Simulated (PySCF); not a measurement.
H$_{3}$ClOSi, SMILES `O[SiH2]Cl` (H–O–Si–Cl torsion 61°), neutral singlet in the gas phase. 

Cartesian coordinates (Å):
```xyz
6

O      1.3011    -0.0062     0.1323
Si    -0.3114    -0.2299     0.0098
Cl    -1.3427     1.4840     0.4820
H      1.7176     0.6504    -0.4282
H     -0.7207    -0.5838    -1.3688
H     -0.6572    -1.2735     0.9919
```
Charge 0, multiplicity 1.

All levels are single points at this geometry (PBE0-D4/def2-TZVP); Pople sets use spherical d functions. Orbital energies aren't observables, and empty levels follow the basis.

BP86/6-31G* in PySCF gives gap (eV) = 7.21.

### Question
Estimate the gap (eV) from each of these levels: PBE-D3(BJ)/def2-TZVP in PySCF; PBE0-D4/def2-TZVP in PySCF; B3LYP/6-31G* in PySCF; M06-2X/6-31G* in PySCF; PBE/6-31G* in PySCF; HF/3-21G in PySCF; HF/6-31G* in PySCF; HF/STO-3G in PySCF.

### Answer

| level | gap (eV) |
|---|---|
| PBE-D3(BJ)/def2-TZVP in PySCF | 6.77 |
| PBE0-D4/def2-TZVP in PySCF | 9.06 |
| B3LYP/6-31G* in PySCF | 8.91 |
| M06-2X/6-31G* in PySCF | 11.53 |
| PBE/6-31G* in PySCF | 7.08 |
| HF/3-21G in PySCF | 16.51 |
| HF/6-31G* in PySCF | 16.06 |
| HF/STO-3G in PySCF | 19.79 |
